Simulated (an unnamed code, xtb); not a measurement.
Noncovalent pair: AsH3 (SMILES [AsH3]) (first 4 atoms) with C3H8 (SMILES CCC); geometry from B3LYP-D3(BJ)/def2-TZVP.
(charge 0, multiplicity 1):
| atom | x (Å) | y (Å) | z (Å) |
|---|---|---|---|
| As | -0.3378 | -0.1415 | -0.3731 |
| H | 0.0443 | 0.0141 | -1.8420 |
| H | 0.7288 | -1.2070 | -0.1492 |
| H | 0.6085 | 0.9752 | 0.0512 |
| C | 0.6505 | -0.8335 | 4.6651 |
| C | 0.1612 | -0.2749 | 3.3316 |
| C | -0.6839 | 0.9855 | 3.4917 |
| H | 1.2528 | -1.7333 | 4.5266 |
| H | 1.2629 | -0.1003 | 5.1959 |
| H | -0.1903 | -1.0910 | 5.3139 |
| H | -0.4221 | -1.0392 | 2.8094 |
| H | 1.0220 | -0.0579 | 2.6922 |
| H | -1.0315 | 1.3609 | 2.5277 |
| H | -1.5641 | 0.7902 | 4.1091 |
| H | -0.1125 | 1.7818 | 3.9752 |

Interaction energies are E(AB) − E(A) − E(B) at the monomers' geometry in the complex; basis-set methods are counterpoise corrected.

Run with the unnamed code (Gaussian basis) for Hartree–Fock, density functionals and correlated methods; xtb for the GFN methods.

### Question
What is the computed interaction energy (PBE/def2-TZVPPD)?

### Answer
-5 meV

### Question
Estimate the interaction energy that GFN2-xTB returns for this input.

### Answer
-146 meV

### Question
What interaction energy does B97M-V/def2-TZVPPD give?

### Answer
-52 meV

The unnamed code is a first-principles code.
